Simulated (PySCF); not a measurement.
Gas-phase reaction: SiCl3 + F → SiCl3F

Computed with PySCF and rigid-rotor harmonic-oscillator thermochemistry at 1 bar. † marks an energy on the PBE0/def2-TZVP geometry and frequencies; other levels use their own. MP2 and CCSD(T) freeze the core. 6-31G* has spherical d functions here. Open shells (unrestricted): SiCl3 (multiplicity 2), F (multiplicity 2); the rest are closed-shell singlets. Spin-orbit splitting is ignored; it lowers the true energy and changes the entropy of F. B3LYP is the form with VWN-RPA correlation. MP2 isn't extrapolated to the basis-set limit. CCSD(T) isn't extrapolated to the basis-set limit.

| level | ΔH°(298 K), kJ |
|---|---|
| B3LYP/6-31G* | -616 |
| CCSD(T)/def2-TZVPP† | [?] |
| MP2/def2-SVP† | [?] |
| PBE0/def2-SVP† | -604 |
| ωB97X-V/def2-TZVP† | -645 |

Fill in the missing entries.


- CCSD(T)/def2-TZVPP†, ΔH°(298 K), kJ: -637
- MP2/def2-SVP†, ΔH°(298 K), kJ: -631
